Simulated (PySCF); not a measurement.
Gas-phase reaction: GeH4 + 4 Cl → GeCl4 + 2 H2

Method: PySCF energies plus ideal-gas RRHO corrections (1 bar). † marks an energy on the PBE0/def2-TZVP geometry and frequencies; other levels use their own. MP2 and CCSD(T) freeze the core. 6-31G* has spherical d functions here. Open shells (unrestricted): Cl (multiplicity 2, electronic degeneracy 6); the rest are closed-shell singlets. Spin-orbit splitting is ignored; it lowers the true energy and changes the entropy of Cl. B3LYP is the form with VWN-RPA correlation. Ge: all electrons, no relativistic terms. MP2 isn't extrapolated to the basis-set limit; its ΔH°(298 K) is -1006.0 kJ in def2-SVP and -1119.9 kJ in def2-TZVPP. CCSD(T) isn't extrapolated to the basis-set limit; its ΔH°(298 K) is -944.5 kJ in def2-SVP and -1035.1 kJ in def2-TZVPP. The harmonic model lacks anharmonicity and excited electronic states, which grow with temperature; levels with a mode under 35 cm⁻¹ are left out.

```json
[
 {"level": "B3LYP/def2-TZVP†", "ΔE electronic, kJ": "-1004", "ΔH°(298 K), kJ": "-1011", "ΔS°(298 K), J/K": "-280", "ΔG°(800 K), kJ": "-792"},
 {"level": "CCSD(T)/def2-SVP†", "ΔE electronic, kJ": "-938", "ΔH°(298 K), kJ": "-944", "ΔS°(298 K), J/K": "-280", "ΔG°(800 K), kJ": "-726"},
 {"level": "CCSD(T)/def2-TZVPP†", "ΔE electronic, kJ": "-1028", "ΔH°(298 K), kJ": "-1035", "ΔS°(298 K), J/K": "-280", "ΔG°(800 K), kJ": "-816"},
 {"level": "HF/6-31G*", "ΔE electronic, kJ": "-673", "ΔH°(298 K), kJ": "-680", "ΔS°(298 K), J/K": "-284", "ΔG°(800 K), kJ": "-459"},
 {"level": "MP2/def2-SVP†", "ΔE electronic, kJ": "-999", "ΔH°(298 K), kJ": "-1006", "ΔS°(298 K), J/K": "-280", "ΔG°(800 K), kJ": "-787"},
 {"level": "LDA/def2-TZVP†", "ΔE electronic, kJ": "-1236", "ΔH°(298 K), kJ": "-1243", "ΔS°(298 K), J/K": "-280", "ΔG°(800 K), kJ": "-1024"},
 {"level": "ωB97X-V/def2-TZVP†", "ΔE electronic, kJ": "-1067", "ΔH°(298 K), kJ": "-1074", "ΔS°(298 K), J/K": "-280", "ΔG°(800 K), kJ": "-855"}
]
```
ΔH° is lowest at LDA/def2-TZVP† and highest at HF/6-31G*. No reference value is set beside these.
